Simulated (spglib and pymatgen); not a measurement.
# BaZr(SiO3)3 structure problem

A powder of BaZr(SiO3)3 is hexagonal.

Simulated powder pattern, Cu Kα1, λ = 1.54056 Å (kinematic, ideal powder, no thermal factors, no anomalous dispersion; the 18 strongest lines at most, above 1 %, up to 2θ = 90°):

```tsv
2θ (°)	I/Imax (%)
14.88	27
22.94	95
25.92	26
27.37	12
30.01	21
31.37	100
35.14	12
40.06	17
44.18	27
45.71	18
46.87	16
49.25	20
54.34	16
56.49	14
58.76	11
60.71	16
65.45	11
83.47	9.8
```

Problem. Assign Miller indices and find the cell.

Solution. Centring P, a = b = 6.870 Å, c = 10.205 Å, α = β = 90.00°, γ = 120.00°. Lines: 14.88° (1 0 -1 0), 22.94° (1 0 -1 2), 25.92° (1 1 -2 0), 27.37° (1 1 -2 1), 30.01° (2 0 -2 0), 31.37° (1 1 -2 2), 35.14° (0004), 40.06° (2 1 -3 0), 44.18° (1 1 -2 4), 45.71° (3 0 -3 0), 46.87° (2 0 -2 4), 49.25° (3 0 -3 2), 54.34° (2 1 -3 4), 56.49° (2 2 -4 2), 58.76° (3 1 -4 2), 60.71° (1 1 -2 6), 65.45° (2 2 -4 4), 83.47° (4 1 -5 4). The structure behind the pattern has space group P-6c2 (No. 188); the lines alone need not fix it.

Coordinates from mp-1214228 of the Materials Project (computed, not measured). Analysis: spglib and pymatgen, 0.01 Å.
